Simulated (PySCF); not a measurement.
Gas-phase reaction: SnH3F + F2 = SnF3 + 3 H

Energies from PySCF, thermal terms from the rigid-rotor harmonic-oscillator model, ideal gas at 1 bar. † marks an energy on the PBE0/def2-TZVP geometry and frequencies; other levels use their own. MP2 freezes the core. Open shells (unrestricted): SnF3 (multiplicity 2), H (multiplicity 2); the rest are closed-shell singlets. Sn: scalar-relativistic def2 core potential, no spin-orbit coupling. SnH3F, SnF3: computed as isolated molecules; such fragments, hydroxides, amides, oligomers or adducts are transient or little studied in the gas. MP2 isn't extrapolated to the basis-set limit.

```csv
level,"ΔH°(298 K), kJ"
HF/def2-TZVP†,[?]
MP2/def2-SVP†,44
PBE/def2-SVP,[?]
PBE/def2-TZVP†,95
PBE0/def2-TZVP,92
```

Question: Complete the blanks.

Answer: 
- HF/def2-TZVP†, ΔH°(298 K), kJ: -92
- PBE/def2-SVP, ΔH°(298 K), kJ: 120
